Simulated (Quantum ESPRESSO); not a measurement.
# Rb2NaTlBr6: field gradients at the nuclei

```
NaRb2TlBr6
1.0
    0.00000     5.69585     5.69585
    5.69585     0.00000     5.69585
    5.69585     5.69585     0.00000
Rb Na Tl Br
2 1 1 6
Cartesian
  8.54378   8.54378   8.54378
  2.84793   2.84793   2.84793
  5.69585   5.69585   5.69585
  0.00000   0.00000   0.00000
  2.78026   5.69585   5.69585
  8.61145   5.69585   5.69585
  5.69585   2.78026   5.69585
  5.69585   8.61145   5.69585
  5.69585   5.69585   2.78026
  5.69585   5.69585   8.61145
```
The geometry is a computed Materials Project entry, not a measured one. It is Rb2NaTlBr6 in Fm-3m; whether this form has been observed was not checked. Stability against distortions was not tested.

Convention: |Vzz| is the largest principal value, η_Q = (Vxx − Vyy)/Vzz, |C_Q| = |eQVzz/h|. Cores are frozen. Against all-electron runs on small test molecules, this scheme's |Vzz| missed by −5 % on Br.

Quadrupole moments taken as inputs (sizes, barn, from the tables of PySCF and pymatgen): ⁸⁵Rb 0.276, ²³Na 0.104, ⁷⁹Br 0.313.

**Question.** What do the calculations give at each independent site (field gradients by PBE PAW (JTH datasets; density from pw.x of a modified build of Quantum ESPRESSO, gradients reconstructed from it by a script), 30 Ha, k-mesh 4×4×4 through Γ)?

**Answer.** 
| site | site symmetry | Vzz (a.u.) | η_Q | ∣C_Q∣ (MHz) |
|---|---|---|---|---|
| Rb (atoms 1, 2) | -43m | 0 | – | 0 (⁸⁵Rb) |
| Na (atom 3) | m-3m | 0 | – | 0 (²³Na) |
| Tl (atom 4) | m-3m | 0 | – | – |
| Br (atoms 5, 6, 7, 8, 9, 10) | 4mm | 3.093 | 0.00 | 228 (⁷⁹Br) |
